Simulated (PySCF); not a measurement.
Gas-phase reaction: 2 SnH₂ + C₃H₈ + CH₃C(CH₃)₂CH₃ ⇌ 2 Sn(CH₃)₄

Method: PySCF energies plus ideal-gas RRHO corrections (1 bar). † marks an energy on the PBE0/def2-TZVP geometry and frequencies. CCSD(T) freezes the core. All species are closed-shell singlets. Sn: scalar-relativistic def2 core potential, no spin-orbit coupling. SnH₂: computed as isolated molecules; such fragments, hydroxides, amides, oligomers or adducts are transient or little studied in the gas. CCSD(T) isn't extrapolated to the basis-set limit. The harmonic model lacks anharmonicity and excited electronic states, which grow with temperature; levels with a mode under 35 cm⁻¹ are left out. Internal rotation in C₃H₈, CH₃C(CH₃)₂CH₃, Sn(CH₃)₄ is treated as a harmonic vibration of one conformer, which makes the entropy rough.

ΔH° and ΔS° at 298 K: CCSD(T)/def2-SVP† -128 kJ, -211 J/K; HF/def2-TZVP† -146 kJ, -211 J/K; M06-2X/def2-TZVP† -254 kJ, -211 J/K.

Question: With the heat capacities included, give log10 K (1 bar) at 600, 1200, 1800, 2000, 2500 K from CCSD(T)/def2-SVP†, HF/def2-TZVP†, M06-2X/def2-TZVP†.

Answer: 
| T (K) | CCSD(T)/def2-SVP† | HF/def2-TZVP† | M06-2X/def2-TZVP† |
|---|---|---|---|
| 600 | 0.7 | 2.3 | 11.7 |
| 1200 | -3.8 | -3.0 | 1.7 |
| 1800 | -5.0 | -4.5 | -1.3 |
| 2000 | -5.2 | -4.7 | -1.9 |
| 2500 | -5.5 | -5.1 | -2.9 |
